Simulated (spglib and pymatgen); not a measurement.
B4C structure problem

Space group R-3m, hexagonal axes (No. 166); a = 5.634 Å, b = 5.634 Å, c = 12.077 Å, α = 90.00°, β = 90.00°, γ = 120.00°

| atom | site | symmetry | x | y | z |
|---|---|---|---|---|---|
| B | 18h | .m | 0.1674 | 0.3348 | 0.0262 |
| B | 18h | .m | 0.2160 | 0.1080 | 0.1139 |
| C | 6c | 3m | 0.0000 | 0.0000 | 0.3901 |
| C | 3b | -3m | 0.0000 | 0.0000 | 0.5000 |

Task: List the strongest reflections for Fe Kα radiation (λ = 1.93735 Å).

Result: Simulated powder pattern, Fe Kα, λ = 1.93735 Å (kinematic, ideal powder, no thermal factors, no anomalous dispersion; the 30 strongest lines at most, above 1 %, up to 2θ = 90°):

```
2θ (°)  d (Å)  I/Imax (%)                    hkl
------  -----  ----------  ---------------------
24.73   4.524         3.2             (1 0 -1 1)
27.85   4.026          13                 (0003)
29.58   3.795          82             (0 1 -1 2)
40.23   2.817          13             (1 1 -2 0)
44.33   2.567          43             (1 0 -1 4)
47.80   2.391         100             (0 2 -2 1)
49.63   2.308         9.6             (1 1 -2 3)
64.20   1.823         6.0             (2 1 -3 1)
68.72   1.716          10             (2 0 -2 5)
72.52   1.638         1.1             (1 1 -2 6)
73.10   1.627         1.6             (1 0 -1 7)
75.98   1.574         1.4             (2 1 -3 4)
79.94   1.508         9.8  (0 3 -3 3)+(3 0 -3 3)
82.74   1.466          18             (1 2 -3 5)
84.39   1.442          15             (0 1 -1 8)
86.89   1.409         4.6             (0 2 -2 7)
86.91   1.408          18             (2 2 -4 0)
```

Structure: Materials Project mp-696746, relaxed with DFT. By spglib and pymatgen, symprec 0.01 Å.
